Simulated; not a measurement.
# YPO4 (I4_1/amd): the dielectric response by several routes

How strongly does YPO4 (I4_1/amd) screen? Routes: perturbation theory, a sum over states and the RPA step of G0W0.

Program: an electronic-structure code. Level of theory: linear response on r2SCAN, plane waves, PAW. Results are calculated unless marked as measured.

This is a report of a sequence of runs, with most program output left out.

The database entry behind the starting cell differs from later determinations by our own check (impure mineral, about 0.2 % long), so it need not match the best structure at ambient conditions.

**1. The structure**

Symmetry: I4_1/amd, No. 141, tetragonal system. The conventional cell has a = 6.895 Å, b = 6.895 Å, c = 6.028 Å, α = 90.00°, β = 90.00°, γ = 90.00°. Nearest to Y lie 8 O at 2.31 to 2.38 Å. Nearest to P lie 4 O at 1.54 Å. Nearest to O lie 1 P at 1.54 Å and 2 Y at 2.31 to 2.38 Å. Farther neighbours and most contacts between anions are not listed.

Coordinates:

```
Y P O
1.0
    -3.44735    3.44735    3.01380
     3.44735   -3.44735    3.01380
     3.44735    3.44735   -3.01380
Y P O
2 2 8
Direct
  0.75000 0.25000 0.50000
  0.00000 0.00000 0.00000
  0.50000 0.50000 0.00000
  0.25000 0.75000 0.50000
  0.16610 0.34080 0.82530
  0.09080 0.76550 0.67470
  0.51550 0.34080 0.17470
  0.09080 0.41610 0.32530
  0.58390 0.90920 0.67470
  0.65920 0.83390 0.17470
  0.23450 0.90920 0.32530
  0.65920 0.48450 0.82530
```

The cell and positions come from the Crystallography Open Database and are kept as given unless a step says otherwise. The default PAW set here is soft_2. Its files were made with PBE.

**2. Response to a homogeneous field**

The response to a uniform field gives ε∞, a yardstick for the screening that GW builds on its mesh.

This step: dielectric response by perturbation theory, r2SCAN, plane waves, PAW.

The input, input.yaml:

```yaml
crystal:
  lattice:
    - [-3.44735, 3.44735, 3.0138]
    - [3.44735, -3.44735, 3.0138]
    - [3.44735, 3.44735, -3.0138]
  atoms:
    - { symbol: "Y", position: [0.75, 0.25, 0.5] }
    - { symbol: "Y", position: [0.0, 0.0, 0.0] }
    - { symbol: P, position: [0.5, 0.5, 0.0] }
    - { symbol: P, position: [0.25, 0.75, 0.5] }
    - { symbol: O, position: [0.1661, 0.3408, 0.8253] }
    - { symbol: O, position: [0.0908, 0.7655, 0.6747] }
    - { symbol: O, position: [0.5155, 0.3408, 0.1747] }
    - { symbol: O, position: [0.0908, 0.4161, 0.3253] }
    - { symbol: O, position: [0.5839, 0.9092, 0.6747] }
    - { symbol: O, position: [0.6592, 0.8339, 0.1747] }
    - { symbol: O, position: [0.2345, 0.9092, 0.3253] }
    - { symbol: O, position: [0.6592, 0.4845, 0.8253] }
kpoints:
  mp_grid: { grid: [6, 6, 6] }
hamiltonian:
  xc: r2scan
scf:
  occupations: { method: fixed }
dielectric: {}
```

On the command line:

```bash
dft run input.yaml --threads 24 --pin off --max-ram 82944MiB --backend cuda --events-out ev --progress --plain --runs-dir out --devices 1 --max-vram 78GiB
```

Run time: 9.6 s. Hardware: 1 × NVIDIA GB200 (shared by 2 runs) with 24 threads of Arm Neoverse V2, shared host; peak memory 4.1 GiB; 2.3 min of CPU time.

One over ε∞ averages 0.32, somewhat over the quarter of exact exchange in PBE0.

High-frequency dielectric tensor:

```
3.00 0.00 0.00
0.00 3.00 0.00
0.00 0.00 3.36
```

Born effective charge (e), principal values of the symmetric part by kind of site:

| atom | atoms with these values | low | middle | high | mean |
| --- | --- | --- | --- | --- | --- |
| Y1 | 2 | 3.79 | 3.79 | 4.16 | 3.91 |
| P3 | 2 | 3.40 | 3.40 | 4.40 | 3.73 |
| O5 | 8 | -2.90 | -1.78 | -1.05 | -1.91 |

In full for Y1:

```
3.79 0.00 0.00
0.00 3.79 0.00
0.00 0.00 4.16
```

**3. Independent-particle spectrum**

The independent-particle spectrum shows where the oscillator strength lies, before excitons and local fields.

This step: independent-particle optics on r2SCAN, plane waves, PAW.

input.yaml, as its differences from that of step 2:

```diff
@@ -24,2 +24,4 @@
   occupations: { method: fixed }
-dielectric: {}
+  n_extra_bands: 98
+output:
+  optics: { e_range: [0, 25], de: 0.1, sigma: 0.2 }
```

Wall time 6.3 s (1 × NVIDIA GB200 (shared by 2 runs) with 24 threads); peak memory 3.6 GiB.

This step gave:

```
ε∞ without local fields (xx, yy, zz)                                   : 3.078, 3.078, 3.369
electrons in the f-sum (xx, yy, zz)                                    : 60.48, 60.48, 60.77
bands in the explicit sum (the static value is completed to all bands) : 138
```

The sum gives ε∞ = 3.08 and 3.37 without local fields.

The ε₂ has structure finer than the step of the table below, so its rows give means over 0.5 eV, whole bins alone (the curve runs from 0 to 25 eV). Peaks (eV: height): xx=yy 8.70: 3.63, 10.80: 3.85, 12.50: 3.02, 19.70: 2.39; zz 7.40: 2.49, 8.80: 5.79, 9.70: 6.18, 13.50: 3.91, 19.60: 2.23.

Independent particles, no local fields, Gaussian width 0.2 eV. Table of ε₂ by photon energy; means over each step:

| photon energy (eV) | xx=yy | zz |
| --- | --- | --- |
| 6.0 | 5.5e-6 | 0 |
| 6.5 | 0.0472 | 0.00483 |
| 7.0 | 1.00 | 0.818 |
| 7.5 | 1.45 | 2.24 |
| 8.0 | 1.61 | 1.87 |
| 8.5 | 3.01 | 4.48 |
| 9.0 | 3.46 | 4.97 |
| 9.5 | 3.13 | 5.19 |
| 10.0 | 2.74 | 5.04 |
| 10.5 | 3.22 | 3.60 |
| 11.0 | 3.68 | 3.68 |
| 11.5 | 3.06 | 3.25 |
| 12.0 | 2.40 | 2.10 |
| 12.5 | 2.88 | 2.30 |
| 13.0 | 2.63 | 3.23 |
| 13.5 | 2.69 | 3.71 |
| 14.0 | 2.87 | 2.79 |
| 14.5 | 2.45 | 2.76 |
| 15.0 | 2.01 | 2.40 |
| 15.5 | 1.65 | 2.30 |
| 16.0 | 1.73 | 2.36 |
| 16.5 | 1.62 | 1.25 |
| 17.0 | 1.59 | 1.20 |
| 17.5 | 1.54 | 1.52 |
| 18.0 | 1.77 | 1.90 |
| 18.5 | 1.84 | 1.95 |
| 19.0 | 1.65 | 1.84 |
| 19.5 | 2.20 | 2.08 |
| 20.0 | 2.22 | 1.61 |
| 20.5 | 1.94 | 1.31 |
| 21.0 | 1.51 | 1.29 |
| 21.5 | 1.27 | 1.19 |
| 22.0 | 1.05 | 1.02 |
| 22.5 | 1.01 | 0.842 |
| 23.0 | 1.08 | 0.769 |
| 23.5 | 0.945 | 0.703 |
| 24.0 | 0.683 | 0.639 |
| 24.5 | 0.676 | 0.610 |

The loss function has structure finer than the step of the table below, so its rows give means over 1 eV, whole bins alone (the curve runs from 0 to 25 eV). Peaks (eV: height): xx=yy 15.5: 0.526, 21.9: 0.912, 23.9: 1.10; zz 11.8: 0.408, 16.5: 0.883, 23.0: 1.13.

Independent particles, no local fields, Gaussian width 0.2 eV. The loss function by photon energy; means over each step:

| photon energy (eV) | xx=yy | zz |
| --- | --- | --- |
| 6 | 2.7e-5 | 0 |
| 7 | 0.0354 | 0.0243 |
| 8 | 0.0629 | 0.0547 |
| 9 | 0.135 | 0.115 |
| 10 | 0.167 | 0.187 |
| 11 | 0.203 | 0.240 |
| 12 | 0.265 | 0.334 |
| 13 | 0.282 | 0.223 |
| 14 | 0.312 | 0.323 |
| 15 | 0.463 | 0.404 |
| 16 | 0.458 | 0.486 |
| 17 | 0.449 | 0.632 |
| 18 | 0.394 | 0.426 |
| 19 | 0.411 | 0.486 |
| 20 | 0.432 | 0.613 |
| 21 | 0.647 | 0.772 |
| 22 | 0.870 | 0.988 |
| 23 | 0.830 | 1.11 |
| 24 | 0.959 | 0.977 |

**4. RPA screening from the G0W0 run**

G0W0 replaces the xc potential by the self-energy, built once from these orbitals. Only a window of levels is corrected, while the sums run over the empty bands that the input names.

This step: G0W0 on r2SCAN, plane waves, PAW.

input.yaml, as its differences from that of step 3:

```diff
@@ -19,3 +19,3 @@
 kpoints:
-  mp_grid: { grid: [6, 6, 6] }
+  mp_grid: { grid: [4, 4, 4] }
 hamiltonian:
@@ -24,4 +24,7 @@
   occupations: { method: fixed }
-  n_extra_bands: 98
-output:
-  optics: { e_range: [0, 25], de: 0.1, sigma: 0.2 }
+gw:
+  n_empty_bands: 658
+  ecut_chi: 160.0
+  qp_bands: [v4, c4]
+  qp_kpoints: band_edges
+  screening: { model: contour_deformation }
```

Wall time 16 s (1 × NVIDIA GB200 (shared by 2 runs) with 24 threads); peak memory 3.3 GiB; 52 s of CPU time.

This step gave:

```yaml
bands_summed: 698
rpa_eps_infinity_on_this_mesh_eigenvalues: 2.804, 2.804, 3.129
plane_waves_in_the_screening_matrix: 663
g0w0_gap_on_the_mesh: 8.882 eV
k_of_the_valence_top: 0, 0, 0
k_of_the_conduction_bottom: 0, 0, 0.25
starting_gap_on_the_mesh: 6.630 eV
least_direct_g0w0_gap_on_the_computed_points: 8.946 eV
```

The gap on the mesh goes from 6.63 eV to 8.88 eV, a correction of +2.25 eV. Between the two edge states, bare exchange in place of the xc potential would open the gap by 10.88 eV, and correlation takes back 8.63 eV.

Mean over the mesh in bins of 0.25 1/Å. Static inverse dielectric function, diagonal against length of q+G:

length of q+G (Å⁻¹), static inverse dielectric function, diagonal and a bar from the least value:
```
     0.34      0.359 
     0.56      0.388 #
     0.78      0.424 ###
     1.22      0.510 #######
     1.49      0.565 ##########
     1.75      0.616 #############
     2.01      0.663 ###############
     2.25      0.703 #################
     2.76      0.774 ####################
     3.01      0.804 ######################
     3.26      0.829 #######################
     3.50      0.850 ########################
     3.75      0.868 #########################
     4.00      0.884 ##########################
     4.50      0.910 ###########################
     4.75      0.922 ###########################
     5.00      0.932 ############################
     5.25      0.942 ############################
     5.50      0.950 #############################
     6.00      0.965 ##############################
     6.25      0.971 ##############################
     6.43      0.974 ##############################
```

**5. The values together**

Times are wall times on 1 × NVIDIA GB200 (shared by 2 runs) with 24 threads of Arm Neoverse V2, shared host, good to a factor of about two.

| method | mesh | ε∞, low | middle | high | mean | time |
| --- | --- | --- | --- | --- | --- | --- |
| perturbation theory (local fields and xc kernel) | 6×6×6 | 3.00 | 3.00 | 3.36 | 3.12 | 9.6 s |
| sum over states (no local fields) | 6×6×6 | 3.08 | 3.08 | 3.37 | 3.18 | 6.3 s |
| RPA with local fields, on the GW mesh | 4×4×4 | 2.80 | 2.80 | 3.13 | 2.91 | 16 s |

**6. Outcome**

```json
{
  "perturbation theory (local fields and xc kernel)": "3.00, 3.00, 3.36",
  "sum over states (no local fields)": "3.08, 3.08, 3.37",
  "RPA with local fields, on the GW mesh": "2.80, 2.80, 3.13"
}
```

Mean Born effective charge: Y1 3.91, P3 3.73, O5 -1.91 e. Distinct peaks of the ε₂ (xx=yy) stand at 8.7, 10.8, 12.5 and 19.7 eV; the one at 10.8 eV is strongest. The most distinct maxima of the loss function (xx=yy) lie at 15.5, 21.9 and 23.9 eV, the highest at 23.9 eV. The sum without local fields gives 3.18 in the mean against 3.12 by perturbation theory; local fields lower ε∞ and the xc kernel gives part of it back, though the sum also carries the error of its own mesh. The RPA values on the 4×4×4 mesh average 0.93 times those of perturbation theory (means 2.91 and 3.12). Without the xc kernel RPA should lie a little lower, as the mean does. r2SCAN usually puts the gap too low, which tends to raise ε∞. Ions are clamped, so the lattice part of the static constant is not in these numbers.

[Paths, hosts, dates, memory and timing lines, banners, echoed tables and standing remarks are left out of the program output.]

[Logs are printed without paths, hosts, clocks, repeated set-up lines and the standing remarks that a program may print on its own settings, such as how far it seeks lower states.]

[Runs of the session that timed out or met a known fault of the program may be left out.]

[Cells called generated may have been cut or substituted from an entry of the Crystallography Open Database or the Materials Project.]

[Hosts, paths, dates, database ids (printed as entryN), source tags and the programs' standing remarks are cut or masked in the printed files.]
